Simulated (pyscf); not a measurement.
PySCF, gas phase, ωB97X-D3(BJ)/def2-SVP geometries.

Question: Estimate the classical barrier height and the reaction energy of HO–GaH₂ + H₂C=CH₂ -> H₃C–CH₂–GaH–OH at ωB97M-D3(BJ)/def2-TZVP. The step runs on the singlet surface, breaks Ga–H and forms C–Ga, C–H; take the separated reactants as zero.

Answer: ΔE‡ = 0.67 eV, ΔE = -1.32 eV. Zero-point energy shifts the barrier by +0.07 eV. It is an addition across a multiple bond or ene-type step, with an imaginary mode of 874i cm⁻¹. On the reactant side the descent ends in a bound adduct, 0.43 eV under the separated species and 0.96 eV under the saddle at ωB97X-D3(BJ)/def2-TZVP. At the saddle there is also a short C–Ga contact that neither side keeps. At ωB97X-D3(BJ) the barrier from the zero used here is 0.53 eV. One saddle was located; it need not be the lowest between these sides. Elements up to Kr have no core potential and no relativistic terms here.
